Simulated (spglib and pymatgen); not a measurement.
Space group R-3m, hexagonal axes (No. 166); a = b = 2.8239 Å, c = 13.9031 Å, α = β = 90.00°, γ = 120.00°

```
atom  site  symmetry       x       y       z
----  ----  --------  ------  ------  ------
Ag      3a       -3m  0.0000  0.0000  0.0000
Pd      3b       -3m  0.0000  0.0000  0.5000
```

Q: Expand the sites to the full conventional cell.

A: 6 atoms, in fractional coordinates:

```
atom       x       y       z
----  ------  ------  ------
Ag    0.0000  0.0000  0.0000
Ag    0.3333  0.6667  0.6667
Ag    0.6667  0.3333  0.3333
Pd    0.0000  0.0000  0.5000
Pd    0.3333  0.6667  0.1667
Pd    0.6667  0.3333  0.8333
```

Structure: Materials Project mp-1229012, relaxed with DFT. Analysis: spglib and pymatgen, 0.01 Å.
